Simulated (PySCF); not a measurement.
Gas-phase reaction: SiH₂Br₂ + Br₂ = SiBr₄ + 2 H

Computed with PySCF and rigid-rotor harmonic-oscillator thermochemistry at 1 bar. 'Table' is the NASA 1993 thermochemical table (part measured, part estimated). † marks an energy on the PBE0/def2-TZVP geometry and frequencies. CCSD(T) freezes the core. Open shells (unrestricted): H (multiplicity 2); the rest are closed-shell singlets. B3LYP is the form with VWN-RPA correlation. Br: all electrons, no relativistic terms. CCSD(T) isn't extrapolated to the basis-set limit. The table's entry may be an old estimate for SiH₂Br₂, SiBr₄ (not checked at source).

CCSD(T)/def2-SVP† gives ΔH°(298 K) = 175.9 kJ.

**Question.** What does B3LYP/def2-TZVP† give, and where does the table lie?

**Answer.** B3LYP/def2-TZVP†: 221.3 kJ. Table: 180.0 kJ.
